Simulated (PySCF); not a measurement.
Gas-phase reaction: C3H4 (allene) + H2 → C3H6 (propylene)

Computed with PySCF (xtb for GFN2) and rigid-rotor harmonic-oscillator thermochemistry at 1 bar. The comparison is the NASA 1993 polynomial table, which mixes measured and estimated data. † marks an energy on the PBE0/def2-TZVP geometry and frequencies; other levels use their own. MP2 freezes the core. All species are closed-shell singlets. MP2 isn't extrapolated to the basis-set limit.

```json
[
 {"level": "table", "ΔH°(298 K), kJ": "-171.2"},
 {"level": "BLYP/def2-TZVP†", "ΔH°(298 K), kJ": "[?]"},
 {"level": "GFN2-xTB", "ΔH°(298 K), kJ": "-187.8"},
 {"level": "MP2/def2-TZVPP†", "ΔH°(298 K), kJ": "[?]"},
 {"level": "PBE/def2-TZVP†", "ΔH°(298 K), kJ": "[?]"},
 {"level": "PBE0/def2-TZVP", "ΔH°(298 K), kJ": "-175.9"},
 {"level": "r2SCAN/def2-TZVP†", "ΔH°(298 K), kJ": "-163.2"},
 {"level": "ωB97X-V/def2-TZVP†", "ΔH°(298 K), kJ": "[?]"}
]
```

### Question
Some entries are withheld; supply them.

### Answer

- BLYP/def2-TZVP†, ΔH°(298 K), kJ: -133.3
- MP2/def2-TZVPP†, ΔH°(298 K), kJ: -175.7
- PBE/def2-TZVP†, ΔH°(298 K), kJ: -157.5
- ωB97X-V/def2-TZVP†, ΔH°(298 K), kJ: -177.8
